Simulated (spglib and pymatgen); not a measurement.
Space group Pbcm (No. 57); a = 5.6834 Å, b = 8.0634 Å, c = 13.4851 Å, α = 90.00°, β = 90.00°, γ = 90.00°

```csv
atom,site,symmetry,x,y,z
Nd,4d,..m,0.6384,0.2511,0.2500
Nd,8e,1,0.1445,0.3908,0.0993
Ge,4d,..m,0.1443,0.1042,0.2500
Ge,4c,2..,0.6501,0.2500,0.0000
Rh,8e,1,0.3795,0.0384,0.0912
```

Question: Compute the powder pattern for Cu Kα radiation (λ = 1.54184 Å).

Answer: Simulated powder pattern, Cu Kα, λ = 1.54184 Å (kinematic, ideal powder, no thermal factors, no anomalous dispersion; the 30 strongest lines at most, above 1 %, up to 2θ = 90°):

```tsv
2θ (°)	I/Imax (%)	hkl
23.25	9.1	(112)
25.75	14	(022)
27.93	10.0	(121)
29.77	28	(023)
30.24	10	(122)
32.82	55	(114)
33.43	52	(210)
33.77	55	(123)
34.11	22	(211)
34.69	44	(024)
37.00	73	(130)
38.23	22	(124)
39.13	100	(213)
40.12	36	(006)
42.28	20	(133)
47.88	23	(140)
52.28	8.6	(143)
53.19	8.4	(216)
54.29	11	(234)
55.71	21	(136)
57.53	21	(323)
59.05	12	(217)
63.43	11	(153)
64.19	9.8	(146)
65.41	9.7	(218)
65.72	13	(400)
67.89	15	(340)
72.24	10	(219)+(160)
73.07	14	(254)+(1 1 10)
79.87	8.5	(406)
```

Structure: Materials Project mp-1210029, relaxed with DFT. By spglib and pymatgen, symprec 0.01 Å.
